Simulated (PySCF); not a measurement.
Computed Raman spectrum (relative Raman activity) of a molecule C2H5BFNO. Geometry optimised at B3LYP-D3(BJ)/def2-SVP. Other conformers were not sampled. Level of theory: PySCF with B3LYP-D3(BJ)/def2-SVP. Frequencies are harmonic and unscaled.

ν (cm⁻¹): 637 (w), 785 (vw), 860 (vw), 894 (vw), 1045 (w), 1132 (w), 1161 (vw), 1184 (vw), 1202 (vw), 1318 (w), 1394 (vw), 1499 (w), 1619 (vw), 3038 (vs), 3065 (vs), 3107 (s), 3601 (vs), 3708 (s) (against the strongest line: vs over 80 %, s over 45 %, m over 15 %, w over 4 %, vw less)

Task: Which molecule gave these data?
(A) C=C(F)B(N)O
(B) C=COB(N)F
(C) NB1OC[C@@H]1F
(D) C/N=C/B(O)F

Result: C, NB1OC[C@@H]1F
